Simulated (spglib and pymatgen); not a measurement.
```
PrNiSnH2
1.0
    4.41130     0.00000     0.00000
   -2.20565     3.82030     0.00000
    0.00000     0.00000     8.56632
Pr Ni Sn H
2 2 2 4
Direct
  0.00000   0.00000   0.50000
  0.00000   0.00000   0.00000
  0.33333   0.66667   0.75000
  0.66667   0.33333   0.25000
  0.66667   0.33333   0.75000
  0.33333   0.66667   0.25000
  0.66667   0.33333   0.43647
  0.33333   0.66667   0.56353
  0.33333   0.66667   0.93647
  0.66667   0.33333   0.06353
```

Q: Compute the reciprocal basis b1, b2, b3 (a_i·b_j = 2π δ_ij).

A: rows in 1/Å:
```
1.4243  0.8223  0.0000
0.0000  1.6447  0.0000
0.0000  0.0000  0.7335
```

Zone volume 1.718 Å⁻³.

Q: How many irreducible k-points remain of a Γ-centred 11×11×5 mesh, with time reversal?

A: 48 of 605.

Structure: Materials Project mp-510581, relaxed with DFT. (spglib and pymatgen; tolerance 0.01 Å.)
